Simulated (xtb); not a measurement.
Input for xtb: GFN2-xTB on C2H6GeO (SMILES C=[CH][GeH2][OH]), a point of a torsion scan.

```
$ xtb mol.xyz --gfn 2 --sp --chrg 0 --uhf 0
10

C      1.72327476    -0.38442073    -0.00707273
C      0.72810749     0.36087821    -0.45639282
Ge    -1.03945926     0.46071296     0.38170573
O     -1.36875392     2.10622713     0.86593969
H      1.60336694    -1.01785082     0.85834825
H      2.69328281    -0.40864540    -0.48140612
H      0.88212488     0.98266068    -1.33083111
H     -1.11685892    -0.43077731     1.60217079
H     -2.19150703     0.21749875    -0.54403588
H     -0.72339088     2.54126338     1.41839497
```

Task: Predict the final total energy.

Result: -13.3033 hartree.
